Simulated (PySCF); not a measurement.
PySCF input file for disilene cation (H4Si2), SMILES [SiH2]=[SiH2] (connectivity only; charge and spin as stated), charge +1, multiplicity 2, B3LYP/pcH-1. The structure is a stationary point at TPSSh-D3(BJ)/def2-TZVP. The spin state was assumed, not searched.

```python
import numpy as np
from pyscf import gto, scf, dft
from pyscf.prop.hfc import uks as hfc
from pyscf.prop.gtensor import uks as gtensor

mol = gto.M(
    atom='''
    Si    0.00000000   -0.00000000   -1.11972681
    Si   -0.00000000    0.00000000    1.11972681
    H    -0.00000000   -1.27108649   -1.85699764
    H    -0.00000000    1.27108649   -1.85699765
    H     0.00000000    1.27108649    1.85699764
    H     0.00000000   -1.27108649    1.85699765
    ''',
    basis='pcH-1',
    charge=1,
    spin=1,
    max_memory=1600,
    verbose=3,
)
mf = dft.UKS(mol, xc='b3lyp')
mf.grids.level = 3
mf.conv_tol = 1e-10
mf.max_cycle = 100
mf.kernel()
fine, coarse = mf.grids, dft.Grids(mol).set(level=1).build(with_non0tab=True)
for _ in range(3):  # follow internal instabilities
    mf.grids = coarse
    mo, _, stable, _ = mf.stability(return_status=True, nroots=4)
    mf.grids = fine
    if stable:
        break
    mf.kernel(mf.make_rdm1(mo, mf.mo_occ))
A = hfc.HFC(mf).make_fcdip(mf.make_rdm1())  # Fermi contact and dipolar terms, MHz
print('atom   A(iso)/MHz   principal dipolar parts/MHz')
for i, a in enumerate(A):
    w = np.linalg.eigvalsh((a + a.T) / 2)
    print(f'{mol.atom_symbol(i):2s}{i + 1:3d} {w.mean():12.2f}', (w - w.mean()).round(2))
gt = gtensor.GTensor(mf)
gt.dia_soc2e, gt.para_soc2e, gt.so_eff_charge = None, None, True
gt.max_cycle_cphf = 60
g = gt.kernel()
```

Program output:

```

WARN: HOMO -0.198460184648468 >= LUMO -0.198460184648468

converged SCF energy = -581.054790874077  <S^2> = 0.75228132  2S+1 = 2.00228
<class 'pyscf.dft.uks.UKS'> wavefunction is stable in the internal stability analysis
atom   A(iso)/MHz   principal dipolar parts/MHz
Si  1       -58.98 [-108.81   51.82   56.99]
Si  2       -58.98 [-108.81   51.82   56.99]
H   3       -29.40 [-6.85  0.48  6.36]
H   4       -29.40 [-6.85  0.48  6.36]
H   5       -29.40 [-6.85  0.48  6.36]
H   6       -29.40 [-6.85  0.48  6.36]
SOC(1e)/OZ [-1.03037820e-06 -1.33811508e-03  4.43637472e-03]
free electron g 2.00231930436182
g-tensor total [2.0022789  2.0010601  2.00680839]
g-shift (ppt) [-0.04040097 -1.25920625  4.4890854 ]
```

Self-consistency was reached.
